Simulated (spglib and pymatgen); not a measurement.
Space group P2₁/c (No. 14); a = 7.2478 Å, b = 12.0646 Å, c = 8.5331 Å, α = 90.00°, β = 114.70°, γ = 90.00°

```
atom  site  symmetry       x       y       z
----  ----  --------  ------  ------  ------
Tl      4e         1  0.7825  0.4424  0.0167
Tl      4e         1  0.4823  0.2879  0.2174
Te      4e         1  0.0628  0.2025  0.2913
Te      4e         1  0.2083  0.4704  0.4883
O       4e         1  0.1239  0.3485  0.0153
O       4e         1  0.2723  0.1279  0.2584
O       4e         1  0.0521  0.9049  0.0670
O       4e         1  0.2734  0.3273  0.3994
O       4e         1  0.1118  0.5429  0.2666
```

Question: Generate every atomic position in the conventional cell.

Answer: 36 atoms, in fractional coordinates:

```csv
atom,x,y,z
Tl,0.2175,0.5576,0.9833
Tl,0.2175,0.9424,0.4833
Tl,0.7825,0.0576,0.5167
Tl,0.7825,0.4424,0.0167
Tl,0.4823,0.2121,0.7174
Tl,0.4823,0.2879,0.2174
Tl,0.5177,0.7121,0.7826
Tl,0.5177,0.7879,0.2826
Te,0.0628,0.2025,0.2913
Te,0.0628,0.2975,0.7913
Te,0.9372,0.7025,0.2087
Te,0.9372,0.7975,0.7087
Te,0.2083,0.0296,0.9883
Te,0.2083,0.4704,0.4883
Te,0.7917,0.5296,0.5117
Te,0.7917,0.9704,0.0117
O,0.1239,0.1515,0.5153
O,0.1239,0.3485,0.0153
O,0.8761,0.6515,0.9847
O,0.8761,0.8485,0.4847
O,0.2723,0.1279,0.2584
O,0.2723,0.3721,0.7584
O,0.7277,0.6279,0.2416
O,0.7277,0.8721,0.7416
O,0.0521,0.5951,0.5670
O,0.0521,0.9049,0.0670
O,0.9479,0.0951,0.9330
O,0.9479,0.4049,0.4330
O,0.2734,0.1727,0.8994
O,0.2734,0.3273,0.3994
O,0.7266,0.6727,0.6006
O,0.7266,0.8273,0.1006
O,0.1118,0.5429,0.2666
O,0.1118,0.9571,0.7666
O,0.8882,0.0429,0.2334
O,0.8882,0.4571,0.7334
```

The structure is the DFT-relaxed one (GGA, GGA+U or r2SCAN) of Materials Project entry mp-29690. Analysis: spglib and pymatgen, 0.01 Å.
